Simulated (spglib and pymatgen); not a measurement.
K4SiO4: a form to analyse

```cif
data_K16O16Si4
_chemical_formula_sum 'K16 Si4 O16'
_space_group_name_H-M_alt 'P21/c'
_space_group_IT_number 14
_space_group_name_Hall '-P 2ybc'
_cell_length_a 10.33091
_cell_length_b 6.42094
_cell_length_c 10.31681
_cell_angle_alpha 90.000
_cell_angle_beta 112.629
_cell_angle_gamma 90.000
loop_
_atom_site_label
_atom_site_type_symbol
_atom_site_symmetry_multiplicity
_atom_site_Wyckoff_symbol
_atom_site_fract_x
_atom_site_fract_y
_atom_site_fract_z
_atom_site_occupancy
K1 K 4 e 0.36730 0.16610 0.38840 1
K2 K 4 e 0.06350 0.90720 0.19910 1
K3 K 4 e 0.15950 0.39030 0.08300 1
K4 K 4 e 0.57100 0.18720 0.20150 1
Si1 Si 4 e 0.75880 0.13210 0.00950 1
O1 O 4 e 0.91150 0.23530 0.03080 1
O2 O 4 e 0.77830 0.00130 0.15370 1
O3 O 4 e 0.35680 0.67700 0.01530 1
O4 O 4 e 0.29970 0.02260 0.13020 1
```

Task: Which lines does a powder of this crystal give with Cu Kα radiation (λ = 1.54184 Å)?

Result: Simulated powder pattern, Cu Kα, λ = 1.54184 Å (kinematic, ideal powder, no thermal factors, no anomalous dispersion; the 30 strongest lines at most, above 1 %, up to 2θ = 90°):

| 2θ (°) | d (Å) | I/Imax (%) | hkl |
|---|---|---|---|
| 16.65 | 5.326 | 7.2 | (110) |
| 29.35 | 3.043 | 12 | (120)+(021) |
| 29.47 | 3.031 | 7.2 | (-3 1 1) |
| 30.51 | 2.930 | 57 | (-3 1 2) |
| 30.53 | 2.928 | 39 | (-2 1 3) |
| 31.24 | 2.863 | 50 | (202) |
| 31.40 | 2.849 | 5.6 | (310) |
| 31.44 | 2.845 | 8.9 | (013) |
| 31.96 | 2.800 | 100 | (121) |
| 33.66 | 2.663 | 5.3 | (220) |
| 36.96 | 2.432 | 12 | (122) |
| 37.80 | 2.380 | 6.6 | (-4 1 2) |
| 37.89 | 2.375 | 52 | (-4 1 1) |
| 37.94 | 2.372 | 67 | (-1 1 4) |
| 42.07 | 2.148 | 5.4 | (-4 0 4) |
| 47.46 | 1.916 | 12 | (-2 3 2) |
| 49.88 | 1.828 | 13 | (510) |
| 49.95 | 1.826 | 10 | (015) |
| 50.88 | 1.794 | 6.5 | (-3 3 2) |
| 50.90 | 1.794 | 16 | (-2 3 3) |
| 55.85 | 1.646 | 5.7 | (-6 0 4) |
| 55.90 | 1.645 | 5.2 | (-4 0 6) |
| 56.04 | 1.641 | 6.4 | (-4 3 1) |
| 56.05 | 1.641 | 20 | (323) |
| 61.18 | 1.515 | 11 | (-5 2 5) |
| 64.80 | 1.439 | 6.7 | (116) |
| 65.62 | 1.423 | 5.3 | (035) |
| 66.82 | 1.400 | 7.4 | (242)+(-3 4 3) |
| 70.35 | 1.338 | 5.8 | (-3 2 7) |
| 74.34 | 1.276 | 6.0 | (-2 0 8)+(630) |

Coordinates from mp-18700 of the Materials Project (computed, not measured). Analysis: spglib and pymatgen, 0.01 Å.
